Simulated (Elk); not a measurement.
# Input and output of a self-consistent single point for YN (P1, 2 atoms in the cell) (Elk)

Method of the run: PBE, all-electron FP-LAPW, Elk's shipped species files, default APW+lo basis run with Elk.

The input file:

```
tasks
  0

xctype
  20

rmtscf
  0.95

swidth
  0.00183747

maxscl
  100

scale
  6.520842208

avec
    0.0000000000    0.7071067812    0.7071067812
    0.7071067812    0.0000000000    0.7071067812
    0.7071067812    0.7071067812    0.0000000000

atoms
  2
  'Y.in'
  1
  -0.0173910000  0.0022720000  0.0106980000    0.0 0.0 0.0
  'N.in'
  1
  0.5173910000  0.4977280000  0.4893020000    0.0 0.0 0.0

ngridk
  7 7 7
```

Output (repeated stretches shortened):

```
│ Elk code version 10.2.4 │

All units are atomic (Hartree, Bohr, etc.)

│ Ground-state run starting from atomic densities │

Lattice vectors :
   0.000000000       4.610931744       4.610931744
   4.610931744       0.000000000       4.610931744
   4.610931744       4.610931744       0.000000000

Unit cell volume      :    196.0631952
Brillouin zone volume :    1.265154397

Muffin-tin inner radius fraction :   0.1000000000E-01

Nuclei treated as point charges

Species :    1 (Y)
 parameters loaded from : Y.in
 name : yttrium
 nuclear charge    :   -39.00000000
 electronic charge :    39.00000000
 atomic mass :    162065.4502
 muffin-tin radius :    2.470000000
 number of radial points in muffin-tin :    597
 atomic positions (lattice), magnetic fields (Cartesian) :
   1 :   0.00000000  0.00000000  0.00000000    0.00000000  0.00000000  0.00000000

Species :    2 (N)
 parameters loaded from : N.in
 name : nitrogen
 nuclear charge    :   -7.000000000
 electronic charge :    7.000000000
 atomic mass :    25532.65214
 muffin-tin radius :    1.710000000
 number of radial points in muffin-tin :    297
 atomic positions (lattice), magnetic fields (Cartesian) :
   1 :   0.53478200  0.49545600  0.47860400    0.00000000  0.00000000  0.00000000

Total number of atoms per unit cell :    2

Spin treatment :
 spin-unpolarised

Number of Bravais lattice symmetries :   48
Number of crystal symmetries         :    1
Crystal has no inversion symmetry
Complex Hermitian eigensolver will be used

k-point grid :      7     7     7
k-point offset :    0.000000000       0.000000000       0.000000000
k-point set is reduced with full crystal symmetry group
Total number of k-points :      343

Muffin-tin radius times maximum |G+k| :    7.000000000
 using average radius
Maximum |G+k| for APW functions       :    3.349282297
Maximum (1/2)|G+k|²                   :    5.608845951
Maximum |G| for potential and density :    12.00000000
 potential will be trimmed for |G| > 2 gkmax
Constant for pseudocharge density :    7
Radial integration step length :    4

G-vector grid sizes :     25    25    25
Number of G-vectors :     5769

Maximum angular momentum used for
 APW functions                      :    8
 outer part of muffin-tin           :    6
 inner part of muffin-tin           :    1

Total nuclear charge    :   -46.00000000
Total core charge       :    30.00000000
Total valence charge    :    16.00000000
Total excess charge     :    0.000000000
Total electronic charge :    46.00000000

Effective Wigner radius, rₛ :    1.005811380

Number of empty states         :    8
Total number of valence states :   16
Total number of core states    :   30

Total number of local-orbitals :   18

Exchange-correlation functional :     20     0     0
 Perdew-Burke-Ernzerhof, Phys. Rev. Lett. 77, 3865 (1996)
 gradient requirement :    1
 generalised gradient approximation (GGA)

Smearing type :    3
 Fermi-Dirac
Smearing width :   0.1837470000E-02
Effective electronic temperature (K) :    580.2271348

Mixing type :    3
 Broyden mixing, J. Phys. A: Math. Gen. 17, L317 (1984)

Kohn-Sham potential initialised from atomic data

│ Self-consistent loop started │
│ Loop number : 1 │
 total energy                :     -3442.89498735
│ Loop number : 2 │
 total energy                :     -3442.94528046
RMS change in Kohn-Sham potential (target) :    1.734197797     (  0.1000000000E-05)
Absolute change in total energy (target)   :   0.5029311752E-01 (  0.1000000000E-03)
│ Loop number : 3 │
 total energy                :     -3442.87828345
RMS change in Kohn-Sham potential (target) :    1.712690103     (  0.1000000000E-05)
Absolute change in total energy (target)   :   0.5442374042E-01 (  0.1000000000E-03)
│ Loop number : 4 │
 total energy                :     -3441.92218750
RMS change in Kohn-Sham potential (target) :   0.8817013255     (  0.1000000000E-05)
Absolute change in total energy (target)   :   0.9697018788     (  0.1000000000E-03)
│ Loop number : 5 │
 total energy                :     -3441.24713930
RMS change in Kohn-Sham potential (target) :   0.3133932610     (  0.1000000000E-05)
Absolute change in total energy (target)   :   0.9174736708     (  0.1000000000E-03)
│ Loop number : 6 │
 total energy                :     -3440.84015160
RMS change in Kohn-Sham potential (target) :   0.9971993512E-01 (  0.1000000000E-05)
Absolute change in total energy (target)   :   0.6363561227     (  0.1000000000E-03)
│ Loop number : 7 │
 total energy                :     -3440.71471268
RMS change in Kohn-Sham potential (target) :   0.2757144793E-01 (  0.1000000000E-05)
Absolute change in total energy (target)   :   0.2845279425     (  0.1000000000E-03)
│ Loop number : 8 │
 total energy                :     -3440.66645715
RMS change in Kohn-Sham potential (target) :   0.7020774274E-02 (  0.1000000000E-05)
Absolute change in total energy (target)   :   0.1193875204     (  0.1000000000E-03)
│ Loop number : 9 │
 total energy                :     -3440.70664881
RMS change in Kohn-Sham potential (target) :   0.6761583163E-02 (  0.1000000000E-05)
Absolute change in total energy (target)   :   0.1034477608E-01 (  0.1000000000E-03)
│ Loop number : 10 │
 total energy                :     -3440.68541852
RMS change in Kohn-Sham potential (target) :   0.8512136521E-03 (  0.1000000000E-05)
Absolute change in total energy (target)   :   0.1864409030E-01 (  0.1000000000E-03)
│ Loop number : 11 │
 total energy                :     -3440.68663219
RMS change in Kohn-Sham potential (target) :   0.8935773508E-03 (  0.1000000000E-05)
Absolute change in total energy (target)   :   0.3447355606E-02 (  0.1000000000E-03)
│ Loop number : 12 │
 total energy                :     -3440.68435400
RMS change in Kohn-Sham potential (target) :   0.1615403446E-03 (  0.1000000000E-05)
Absolute change in total energy (target)   :   0.3140024599E-02 (  0.1000000000E-03)
│ Loop number : 13 │
 total energy                :     -3440.68383639
RMS change in Kohn-Sham potential (target) :   0.1851941109E-04 (  0.1000000000E-05)
Absolute change in total energy (target)   :   0.1302622479E-02 (  0.1000000000E-03)
│ Loop number : 14 │
 total energy                :     -3440.68367632
RMS change in Kohn-Sham potential (target) :   0.6233586909E-05 (  0.1000000000E-05)
Absolute change in total energy (target)   :   0.4857200479E-03 (  0.1000000000E-03)
│ Loop number : 15 │
 total energy                :     -3440.68354054
RMS change in Kohn-Sham potential (target) :   0.1357458849E-05 (  0.1000000000E-05)
Absolute change in total energy (target)   :   0.2572083126E-03 (  0.1000000000E-03)
│ Loop number : 16 │
 total energy                :     -3440.68351548
RMS change in Kohn-Sham potential (target) :   0.4653415109E-06 (  0.1000000000E-05)
Absolute change in total energy (target)   :   0.8936953327E-04 (  0.1000000000E-03)
Convergence targets achieved

│ Loop number : 17 │

Energies :
 Fermi                       :     0.318690641309
 sum of eigenvalues          :     -2022.92301743
 electron kinetic            :      3547.34453749
 core electron kinetic       :      3479.68384182
 Coulomb                     :     -6871.27497944
 Coulomb potential           :     -5418.35807379
 nuclear-nuclear             :     -352.799933296
 electron-nuclear            :     -7618.59201849
 Hartree                     :      1100.11697235
 Madelung                    :     -4162.09594254
 xc potential                :     -151.909481142
 exchange                    :     -114.556099858
 correlation                 :     -2.19696949103
 electron entropic           :    -0.172346251200E-05
 total energy                :     -3440.68351301

Density of states at Fermi energy :   0.7523264401E-01
 (states/Hartree/unit cell)

Estimated indirect band gap :   0.1982459858E-01
 from k-point      1 to k-point     33
Estimated direct band gap   :   0.3249459920E-01
 at k-point     25

Charges :
 core                        :    30.00000000
 valence                     :    16.00000000
 interstitial                :    3.098629629
 muffin-tins (core leakage)
  species :    1 (Y)
   atom    1                 :    36.68162932     (  0.2157775113E-04)
  species :    2 (N)
   atom    1                 :    6.219741054     (  0.4726516765E-06)
 total in muffin-tins        :    42.90137037
 total calculated charge     :    46.00364020
 total charge                :    46.00000000
 error                       :   0.3640202075E-02

│ Self-consistent loop stopped │
```

The run converged in 17 iterations. The count includes the last loop, which Elk runs after its targets are met.

The starting cell has typed, rounded lattice constants, without a prior relaxation at this level. Its atoms were displaced at random from the sites of space group no. 225. Values depend on the basis (sphere radii, cutoffs, local orbitals), which need not be converged. Another mesh or the band path of this cell gives a smaller gap, so this value is not converged in the mesh.

Cost on one core of a shared machine: roughly 50 s.
